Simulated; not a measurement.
**Minibands of CdS/CdSe superlattices**

Wanted: band edges and complex bands along the stacking of CdS/CdSe. The crystals are CdS zinc blende(111) and CdSe zinc blende(111), on a common net of side 4.2 Å (+0.0 % and -4.2 % against typed lattice constants near PBE's). Layer spacings come from each crystal relaxed along the normal on that net, and the joins take bond lengths estimated from both crystals. The stacks are then relaxed. The first steps treat the bulk crystals alone.

Main program and level: unnamed code; PBE DFT, plane waves, PAW files, in the first sound run; inputs show where later runs differ.

## Step 1: The structure

Symmetry: F-43m, No. 216, cubic system. Conventional cell: a = 5.940 Å, b = 5.940 Å, c = 5.940 Å, α = 90.00°, β = 90.00°, γ = 90.00°. Nearest to Cd lie 4 S at 2.57 Å. Nearest to S lie 4 Cd at 2.57 Å. Farther neighbours and most contacts between anions are not listed.

## Step 2: Relaxing along the normal, strain -0.0001, crystal CdS zinc blende(111)

The crystal is held to the common net and relaxed along the normal.

Contents of input.yaml:

```yaml
crystal:
  lattice:
    - [4.2, 0.0, 0.0]
    - [-2.1, 3.6373066959, 0.0]
    - [0.0, 0.0, 10.288749211]
  atoms:
    - { symbol: Cd, position: [0.0, 0.0, 0.0] }
    - { symbol: S, position: [0.0, 0.0, 0.25] }
    - { symbol: Cd, position: [0.3333333333, 0.6666666667, 0.3333333333] }
    - { symbol: S, position: [0.3333333333, 0.6666666667, 0.5833333333] }
    - { symbol: Cd, position: [0.6666666667, 0.3333333333, 0.6666666667] }
    - { symbol: S, position: [0.6666666667, 0.3333333333, 0.9166666667] }
kpoints:
  mp_grid: { grid: [6, 6, 4] }
scf:
  occupations: { method: fixed }
  max_iter: 120
hamiltonian:
  xc: pbe
output: {}
relax:
  f_tol: 0.01
  max_steps: 40
  cell: { fix: [a, b, angles] }
```

The run is started by

```console
dft run input.yaml --threads 4 --pin off --max-ram 10240MiB --backend cpu --events-out ev --progress --plain --runs-dir out
```

Numbers of over 12 decimals in the logs are rounded to 6 here.

The program printed:

```text
Engine: dft, aarch64-unknown-linux-gnu
Pseudopotentials: kind: paw
Pseudopotential: Cd, paw, valence charge 20, recommended cutoff 420 eV (normal), Cd.paw
Pseudopotential: S, paw, valence charge 6, recommended cutoff 420 eV (normal), S.paw
Functional definition: PBE
  parameter kappa = 0.804
  parameter beta = 0.066725
  exchange = pbe_x(kappa = kappa, mu = beta*pi^2/3)
  correlation = pbe_c(beta = beta)
Crystal: 6 atoms, lattice volume = 157.178 Å³
Basis set: ecut = 420 eV, 2981 PW (Γ), exchange–correlation on 60×60×144 points (8 copies of the dense FFT grid, shifted against one another)
Bands: 47, of which v1, the nominal top of the filled ones, is band 39 counted from 1 (38 counted from 0)
Symmetry: 18 space group operations
Space group: R3m (ITA 160), of the structure as read, at distance tolerance 5.4e-5 Å
k-points: 24 of 144 (time reversal used)
Non-local potential: Cd, projectors of the file, l = 0: 3, l = 1: 2, l = 2: 2, l = 3: 1
Non-local potential: S, projectors of the file, l = 0: 2, l = 1: 2, l = 2: 2
PAW form: soft (Blöchl's): semilocal exchange-correlation on the pseudo side does not see the compensation charge
PAW one-centre angular grid: Cd, 590 points (default); XC on 64 Gauss nodes
PAW one-centre angular grid: S, 110 points (default); XC on 64 Gauss nodes
Initial density: superposition of atomic densities (neutral atoms: chi_scale 0, normalization atom), corrected by the library's trained network
Initial wavefunctions: pseudopotential atomic-orbital guess
Functional: x = pbe(κ = 0.804, μ = 0.219515), c = pbe(β = 0.066725)
SCF iter   1: F=—  HF=-27473.479541 eV  |F-HF|=—  |Δ(HF+E_count)|=         —  Δρ=5.85e-4  dr2=8.75e-4  ethr=1.77e-3  ⟨swp⟩=5.0  Hψ=3496  notcnv=0  defer=129
preconditioner: auto → Resta (q_TF=auto, 2.428 Å⁻¹)  ε∞=4.7  [insulator: Δε(μ)=1.019 eV  Ē_g=11.241 eV  n_scr=36 (ndim 8)  ℏωp=21.8 eV  f_vac=0.147  ε∞_Penn≈4.7]
SCF iter   2: F=—  HF=-27473.481486 eV  |F-HF|=—  |Δ(HF+E_count)|=   1.94e-3  Δρ=2.97e-4  dr2=1.97e-4  ethr=1.12e-6  ⟨swp⟩=2.7  Hψ=2504  notcnv=0  defer=137
SCF iter   3: F=—  HF=-27473.481569 eV  |F-HF|=—  |Δ(HF+E_count)|=   8.27e-5  Δρ=9.93e-5  dr2=1.20e-5  ethr=2.52e-7  ⟨swp⟩=2.0  Hψ=1742  notcnv=0  defer=106
automatic band count: iteration 3 solves 46 bands in place of 47: the levels show a gap, and the empty bands left out lie too high to hold charge; the band table lists the bands solved (type scf.n_extra_bands for more)
SCF iter   4: F=—  HF=-27473.481661 eV  |F-HF|=—  |Δ(HF+E_count)|=   9.24e-5  Δρ=4.74e-5  dr2=3.63e-6  ethr=1.54e-8  ⟨swp⟩=2.2  Hψ=1590  notcnv=0  defer=55
SCF iter   5: F=—  HF=-27473.481670 eV  |F-HF|=—  |Δ(HF+E_count)|=   8.90e-6  Δρ=1.27e-5  dr2=3.99e-7  ethr=4.65e-9  ⟨swp⟩=2.0  Hψ=1712  notcnv=0  defer=75
SCF iter   6: F=-27473.481671 eV  HF=-27473.481671 eV  |F-HF|=8.00e-8  |Δ(HF+E_count)|=   4.93e-7  Δρ=4.40e-6  dr2=4.69e-8  ethr=1.28e-10  ⟨swp⟩=4.0  Hψ=3722  notcnv=0
SCF 1 converged in 6 iterations: F = -27473.481671 eV  dr2 = 4.69e-8
  greatest PAW one-centre occupation: 1.000 electrons in one spin orbital (limit 2), on the Cd atom at site 4 (counted from 0), in its partial waves of l = 0
relax step   1: F+E_penalty+E_count = -27473.48167068 eV  Δ(F+E_penalty+E_count) = +0.000e0 eV  max|allowed force component| = 1.350e-3 eV/Å  Δτ_max = 0.0000 Å  P = -0.349 GPa  Ω = 157.178 Å³  fix = [a, b, alpha, beta, gamma]  reactions: a -0.340, b -0.340 GPa  (6 SCF iters, dr2 threshold 1.00e-7 eV, accepted)
Crystal: 6 atoms, lattice volume = 156.520 Å³
Initial density: handed on by an earlier stage of this run
Initial wavefunctions: those handed on with the density
iter 1 solved again at ethr=2.41e-7 eV; its pass at ethr=3.10e-3 eV (dr2=1.88e-4 eV) is discarded
SCF iter   1: F=—  HF=-27473.482495 eV  |F-HF|=—  |Δ(HF+E_count)|=         —  Δρ=2.65e-4  dr2=6.96e-5  ethr=2.41e-7  ⟨swp⟩=3.0  Hψ=4158  notcnv=0  defer=66
automatic band count: iteration 1 solves 44 bands in place of 47: the levels show a gap, and the empty bands left out lie too high to hold charge; the band table lists the bands solved (type scf.n_extra_bands for more)
preconditioner: auto → Resta (q_TF=auto, 2.429 Å⁻¹)  ε∞=5.4  [insulator: Δε(μ)=1.028 eV  Ē_g=10.395 eV  n_scr=36 (ndim 8)  ℏωp=21.8 eV  f_vac=0.145  ε∞_Penn≈5.4]
SCF iter   2: F=—  HF=-27473.482547 eV  |F-HF|=—  |Δ(HF+E_count)|=   5.20e-5  Δρ=1.42e-4  dr2=2.26e-5  ethr=8.92e-8  ⟨swp⟩=1.9  Hψ=1108  notcnv=0  defer=65
SCF iter   3: F=—  HF=-27473.482546 eV  |F-HF|=—  |Δ(HF+E_count)|=   5.39e-7  Δρ=2.90e-5  dr2=2.06e-6  ethr=2.89e-8  ⟨swp⟩=2.0  Hψ=1643  notcnv=0  defer=65
SCF iter   4: F=-27473.482547 eV  HF=-27473.482547 eV  |F-HF|=1.41e-7  |Δ(HF+E_count)|=   6.69e-7  Δρ=1.26e-5  dr2=2.69e-7  ethr=4.29e-10  ⟨swp⟩=3.0  Hψ=3874  notcnv=0
SCF 2 converged in 4 iterations: F = -27473.482547 eV  dr2 = 2.69e-7
relax step   2: F+E_penalty+E_count = -27473.48254699 eV  Δ(F+E_penalty+E_count) = -8.763e-4 eV  max|allowed force component| = 1.657e-3 eV/Å  Δτ_max = 0.0026 Å  P = -0.129 GPa  Ω = 156.520 Å³  energy of the carried Pulay correction = +1.426e-4 eV  fix = [a, b, alpha, beta, gamma]  reactions: a -0.199, b -0.199 GPa  (4 SCF iters, dr2 threshold 3.34e-7 eV, accepted)
Initial wavefunctions: pseudopotential atomic-orbital guess (no wavefunctions were taken with the density)
iter 1 solved again at ethr=9.81e-8 eV; its pass at ethr=3.10e-3 eV (dr2=7.65e-5 eV) is discarded
SCF iter   1: F=—  HF=-27473.482350 eV  |F-HF|=—  |Δ(HF+E_count)|=         —  Δρ=1.86e-5  dr2=3.39e-7  ethr=9.81e-8  ⟨swp⟩=3.0  Hψ=6376  notcnv=0  defer=136
preconditioner: auto → Resta (q_TF=auto, 2.429 Å⁻¹)  ε∞=4.8  [insulator: Δε(μ)=1.026 eV  Ē_g=11.250 eV  n_scr=36 (ndim 8)  ℏωp=21.8 eV  f_vac=0.145  ε∞_Penn≈4.8]
SCF iter   2: F=—  HF=-27473.482412 eV  |F-HF|=—  |Δ(HF+E_count)|=   6.17e-5  Δρ=8.42e-6  dr2=9.98e-8  ethr=4.34e-10  ⟨swp⟩=2.0  Hψ=1923  notcnv=0  defer=116
SCF iter   3: F=—  HF=-27473.482412 eV  |F-HF|=—  |Δ(HF+E_count)|=   1.14e-7  Δρ=3.78e-6  dr2=3.15e-8  ethr=1.28e-10  ⟨swp⟩=2.0  Hψ=1228  notcnv=0  defer=116
SCF iter   4: F=—  HF=-27473.482412 eV  |F-HF|=—  |Δ(HF+E_count)|=   5.86e-8  Δρ=8.60e-7  dr2=9.99e-10  ethr=4.03e-11  ⟨swp⟩=2.0  Hψ=1710  notcnv=0  defer=116
SCF iter   5: F=-27473.482412 eV  HF=-27473.482412 eV  |F-HF|=4.37e-11  |Δ(HF+E_count)|=   1.93e-9  Δρ=1.05e-7  dr2=1.85e-11  ethr=1.00e-12  ⟨swp⟩=3.0  Hψ=4161  notcnv=0
SCF 3 converged in 5 iterations: F = -27473.482412 eV  dr2 = 1.85e-11
relax step   3: F+E_penalty+E_count = -27473.48241220 eV  Δ(F+E_penalty+E_count) = +1.348e-4 eV  max|allowed force component| = 1.719e-3 eV/Å  Δτ_max = 0.0000 Å  P = -0.129 GPa  Ω = 156.520 Å³  fix = [a, b, alpha, beta, gamma]  reactions: a -0.199, b -0.199 GPa  stress off target by 1.07e-2 GPa on what of the cell is left free  SCF on the basis re-selected at this cell (its energy is not comparable with the rows above)  (5 SCF iters)
basis re-selected at this cell: Δ(F+E_penalty+E_count) = +1.348e-4 eV, ΔP = -0.000 GPa vs the last step (what re-selecting the basis moved, of the pressure what is left beyond the Pulay correction that the steps carried, after the strain that the cell walked since its last selection, with what the two solves' SCF thresholds leave and, on support functions, any second-order correction that the steps lacked; it is no m [...]
SCF converged after 5 iterations
Free energy (F): -27473.482412 eV
Harris-Foulkes:  -27473.482412 eV  (|F-HF|=4.37e-11)
Internal energy: -27473.482412 eV  (E = F + TS)
E sigma→0 (E₀):  -27473.482412 eV
Fermi energy:    6.230190 eV
--- Per-component energies (eV) ---
  E_band       = -1564.147728
  E_kinetic    = 1832.354856
  E_local      = -12259.766239  (includes V_loc(G=0)·N_el)
  E_nonlocal   = 186.602786
  E_hartree    = 5619.264849
  E_xc         = -820.100735
  E_vxc        = -925.164875  (∫ρ·V_xc dr)
  E_paw        = -14051.743220  (= ΣΔE_a)
  E_vpaw       = -1636.703959  (= ΣTr[D̂ρ^β])
  E_aug_tail   = 0.000046  (compensation charges beyond the density's cutoff)
  E_ewald      = -7980.094754
  E_smearing   = -0.000000  (= −TS)
  E_closure    = 0.000000  (closes the sum)
  Σ components = -27473.482412   (vs F -27473.482412, Δ=0.00e0)
--- Forces (eV/Å), atoms counted from 1 ---
  atom   1  Cd    -0.00000000     0.00000000    -0.00171926
  atom   2  S     -0.00000000    -0.00000000     0.00171928
  atom   3  Cd     0.00000000     0.00000000    -0.00171926
  atom   4  S     -0.00000000    -0.00000000     0.00171928
  atom   5  Cd     0.00000000     0.00000000    -0.00171926
  atom   6  S     -0.00000000    -0.00000000     0.00171928
  max |Σ_I F_I| component: 5.44e-8 eV/Å
--- Stress (GPa, compression-positive) ---
       -0.199286       0.000000      -0.000000
        0.000000      -0.199286      -0.000000
       -0.000000      -0.000000       0.010677
  P = ⅓ Tr σ = -0.1293 GPa (-1.293 kbar)
--- Relaxed structure (2 steps of the walk, 2 accepted, 1 SCFs on fresh bases) ---
  F+E_penalty+E_count = -27473.48241220 eV   max|allowed force component| = 1.719e-3 eV/Å   (the final SCF, on the basis selected at the relaxed cell)
  cell:  # Å, volume = 156.5201 Å³
    - [4.200000, 0, 0]
    - [-2.100000, 3.637307, 0]
    - [0, 0, 10.245684]
  atoms:
    - { symbol: Cd, position: [0, 0, -0.000251929] }
    - { symbol: S, position: [0, 0, 0.250252] }
    - { symbol: Cd, position: [0.333333, 0.666667, 0.333081] }
    - { symbol: S, position: [0.333333, 0.666667, 0.583585] }
    - { symbol: Cd, position: [0.666667, 0.333333, 0.666415] }
    - { symbol: S, position: [0.666667, 0.333333, 0.916919] }
```

Elapsed: 9.6 s, on 4 threads of Arm Neoverse V1, shared host; peak memory 0.56 GiB.

Relaxation path:

| step | energy less that of the first step (eV) | largest force component (eV/Å) | pressure (GPa) | volume (Å³) |
| --- | --- | --- | --- | --- |
| 1 | 0.0000 | 0.0014 | -0.35 | 157.18 |
| 2 | -0.0009 | 0.0017 | -0.13 | 156.52 |
| 3* | -0.0007 | 0.0017 | -0.13 | 156.52 |

Relaxation steps marked * repeat the geometry before them on a plane-wave basis chosen anew for their cell, so energy and pressure can jump there.

Forces are held to the 18 operations that the run works with; a distortion that breaks them can't arise in this run.

| cell as run | before | after | change |
| --- | --- | --- | --- |
| a (Å) | 4.200 | 4.200 | +0.0 % |
| b (Å) | 4.200 | 4.200 | +0.0 % |
| c (Å) | 10.289 | 10.246 | -0.4 % |
| volume (Å³/atom) | 26.20 | 26.09 | -0.4 % |

The relaxed structure:

```xyz
6
Lattice="4.2000 0.0000 0.0000 -2.1000 3.6373 0.0000 0.0000 0.0000 10.2457" Properties=species:S:1:pos:R:3 pbc="T T T"
Cd    0.0000    0.0000   -0.0026
S     0.0000    0.0000    2.5640
Cd    0.0000    2.4249    3.4126
S     0.0000    2.4249    5.9792
Cd    2.1000    1.2124    6.8279
S     2.1000    1.2124    9.3945
```

This step gave:

| Item | Value |
| --- | --- |
| free energy | -27473.4824 eV |
| Fermi energy | 6.230 eV |
| pressure | -0.1293 GPa |

## Step 3: Band edges, strain -0.0001, crystal CdS zinc blende(111)

The band edges of this cell are searched, off the mesh as well.

Contents of input.yaml:

```yaml
crystal:
  lattice:
    - [4.2, 0.0, 0.0]
    - [-2.1, 3.6373066959, 0.0]
    - [0.0, 0.0, 10.2456835629]
  atoms:
    - { symbol: Cd, position: [0.0, 0.0, -0.0002519286] }
    - { symbol: S, position: [0.0, 0.0, 0.2502519286] }
    - { symbol: Cd, position: [0.3333333333, 0.6666666667, 0.3330814047] }
    - { symbol: S, position: [0.3333333333, 0.6666666667, 0.5835852619] }
    - { symbol: Cd, position: [0.6666666667, 0.3333333333, 0.6664147381] }
    - { symbol: S, position: [0.6666666667, 0.3333333333, 0.9169185953] }
kpoints:
  mp_grid: { grid: [8, 8, 4] }
  band_path: { path: [VBM, CBM], npoints: 24 }
scf:
  occupations: { method: fixed }
  max_iter: 120
hamiltonian:
  xc: pbe
output:
  eigenvalues: true
checkpoint:
  write: CdS.run
  compress: false
  write_wavefunctions: false
```

The program printed:

```text
[...]
Crystal: 6 atoms, lattice volume = 156.520 Å³
Basis set: ecut = 420 eV, 2981 PW (Γ)
Bands: 47, of which v1, the nominal top of the filled ones, is band 39 counted from 1 (38 counted from 0)
Symmetry: 18 space group operations
[...]
k-points: 35 of 256 (time reversal used)
[...]
SCF iter   1: F=—  HF=-27473.483523 eV  |F-HF|=—  |Δ(HF+E_count)|=         —  Δρ=6.06e-4  dr2=9.61e-4  ethr=1.77e-3  ⟨swp⟩=5.0  Hψ=5102  notcnv=0  defer=192
[...]
SCF iter   6: F=-27473.485545 eV  HF=-27473.485544 eV  |F-HF|=7.79e-8  |Δ(HF+E_count)|=   5.19e-7  Δρ=4.30e-6  dr2=4.42e-8  ethr=1.28e-10  ⟨swp⟩=9.7  Hψ=6255  notcnv=0
SCF 1 converged in 6 iterations: F = -27473.485545 eV  dr2 = 4.42e-8
[...]
NSCF: frozen V_eff on 34 k-points
[...]
SCF converged after 6 iterations
Free energy (F): -27473.485545 eV
[...]
Internal energy: -27473.485545 eV  (E = F + TS)
E sigma→0 (E₀):  -27473.485545 eV
Fermi energy:    6.229420 eV
[...]
--- Band table (eV; the first three rows and the last of 35) ---
  k-point 0: bands = [... 35 lower, 5.6879, 6.2153, 6.2153, 6.2294, 7.2560, 9.0856, 9.0856, 12.7359, ... 4 higher]
  k-point 1: bands = [... 35 lower, 5.8536, 5.8536, 6.1639, 6.1639, 7.7403, 8.8794, 9.1303, 12.4490, ... 4 higher]
  k-point 2: bands = [... 35 lower, 6.0285, 6.0285, 6.0285, 6.0285, 8.4074, 8.4074, 9.1318, 12.4033, ... 4 higher]
  k-point 34: bands = [... 35 lower, 4.4420, 4.6708, 4.6708, 5.1216, 10.4588, 11.0887, 11.0887, 11.6315, ... 4 higher]
```

Wall time 19 s (4 threads); peak memory 0.57 GiB; 75 s of CPU time.

This step gave:

- free energy: -27473.4855 eV
- Fermi energy: 6.229 eV
- gap on the k-mesh: 1.027 eV
- gap on path: 1.027 eV, by band count; negative where bands overlap
- edge places on path: 0, 0 1/A along the path

Levels at VBM (eV): -7.56, -7.56, -7.56, -7.48, -7.48, -7.48, -7.48, -7.15, -7.15, -7.13, -7.13, -7.13, -7.13, -7.13, -7.13, -3.21, -3.21, -0.54, -0.54, -0.54, -0.54, -0.01, -0.01, 0.00, 1.03, 2.86, 2.86, 6.51, 6.51, 6.55, 6.61, 6.61.

The searched edges give 1.03 eV, as on the mesh.

(Part 1 of 5 ends here.)

[Logs are printed without paths, hosts, clocks, repeated set-up lines and the standing remarks that a program may print on its own settings, such as how far it seeks lower states.]

[Hosts, paths, dates, database ids (printed as entryN), source tags and the programs' standing remarks are cut or masked in the printed files.]
